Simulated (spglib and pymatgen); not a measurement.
Space group P-3m1 (No. 164); a = b = 2.487 Å, c = 4.063 Å, α = β = 90.00°, γ = 120.00°

```tsv
atom	site	symmetry	x	y	z
Co	2d	3m.	0.6667	0.3333	0.2599
```

Question: Generate every atomic position in the conventional cell.

Answer: 2 atoms, in fractional coordinates:

```tsv
atom	x	y	z
Co	0.3333	0.6667	0.7401
Co	0.6667	0.3333	0.2599
```

Structure: Materials Project mp-1271142, relaxed with DFT. Analysis: spglib and pymatgen, 0.01 Å.
